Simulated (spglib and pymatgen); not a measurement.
Input:

```xyz
12
Lattice="7.5515 0.0000 0.0000 0.0000 4.4845 0.0000 0.0000 0.0000 8.6426" Properties=species:S:1:pos:R:3 pbc="T T T"
Sr     0.2228     1.1211     5.8839
Sr     7.3287     3.3634     2.7587
Sr     3.5530     3.3634     1.5626
Sr     3.9985     1.1211     7.0800
Cd     1.0941     1.1211     0.5675
Cd     6.4574     3.3634     8.0751
Cd     2.6816     3.3634     4.8888
Cd     4.8699     1.1211     3.7538
Pt     2.0412     1.1211     3.2621
Pt     5.5103     3.3634     5.3805
Pt     1.7346     3.3634     7.5834
Pt     5.8169     1.1211     1.0592
```

Task: What is the symmetry of this crystal? Give space group, standard cell and sites.

Result: Orthorhombic, point group mmm, Pearson symbol oP12; the primitive cell holds 12 atoms. Sites, in one of the equivalent choices of origin:

Space group Pnma (No. 62); a = 7.551 Å, b = 4.485 Å, c = 8.643 Å, α = 90.00°, β = 90.00°, γ = 90.00°

| atom | site | symmetry | x | y | z |
|---|---|---|---|---|---|
| Sr | 4c | .m. | 0.0295 | 0.2500 | 0.6808 |
| Cd | 4c | .m. | 0.1449 | 0.2500 | 0.0657 |
| Pt | 4c | .m. | 0.2703 | 0.2500 | 0.3775 |

Structure: Materials Project mp-1102073, relaxed with DFT. Worked out with spglib and pymatgen to 0.01 Å.
